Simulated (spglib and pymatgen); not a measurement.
# Tb$_{2}$Co$_{3}$Ge$_{5}$: one structure

Space group C2/c (No. 15); a = 11.098 Å, b = 11.791 Å, c = 5.734 Å, α = γ = 90.00°, β = 119.48°

| atom | site | symmetry | x | y | z |
|---|---|---|---|---|---|
| Tb | 8f | 1 | 0.2322 | 0.3607 | 0.2328 |
| Co | 8f | 1 | 0.0985 | 0.6407 | 0.1173 |
| Co | 4e | 2 | 0.0000 | 0.0022 | 0.7500 |
| Ge | 4e | 2 | 0.0000 | 0.4924 | 0.2500 |
| Ge | 8f | 1 | 0.1694 | 0.0921 | 0.1719 |
| Ge | 4e | 2 | 0.0000 | 0.2148 | 0.7500 |
| Ge | 4e | 2 | 0.0000 | 0.2258 | 0.2500 |

Question: List the strongest reflections for Cu Kα radiation (λ = 1.54184 Å).

Answer: Simulated powder pattern, Cu Kα, λ = 1.54184 Å (kinematic, ideal powder, no thermal factors, no anomalous dispersion; the 30 strongest lines at most, above 1 %, up to 2θ = 90°):

```tsv
2θ (°)	d (Å)	I/Imax (%)	hkl
23.35	3.809	14	(021)
23.70	3.754	11	(-2 2 1)
30.32	2.948	18	(040)
31.21	2.866	20	(-2 0 2)
35.05	2.560	48	(221)
35.36	2.538	9.9	(041)
35.60	2.522	11	(-2 4 1)
35.68	2.516	97	(240)
35.77	2.510	58	(-4 2 1)
35.99	2.496	70	(002)
36.06	2.491	11	(330)
36.92	2.435	53	(-4 0 2)
37.23	2.415	24	(400)
40.26	2.240	10	(-3 3 2)
40.86	2.209	11	(311)
41.70	2.166	13	(-5 1 1)
44.07	2.055	100	(-2 4 2)
47.29	1.922	8.3	(-5 3 1)
51.88	1.762	18	(421)
52.76	1.735	12	(-6 2 1)
55.37	1.659	9.6	(170)
56.97	1.616	12	(261)
57.56	1.601	12	(023)
58.37	1.581	10	(242)
59.03	1.565	11	(-6 2 3)+(441)
59.67	1.550	11	(-6 4 2)
65.10	1.433	20	(-4 0 4)
66.12	1.413	11	(640)
75.94	1.253	13	(-2 4 4)
77.08	1.237	8.4	(-6 4 4)
```

The structure is the DFT-relaxed one (GGA, GGA+U or r2SCAN) of Materials Project entry mp-1005831. By spglib and pymatgen, symprec 0.01 Å.
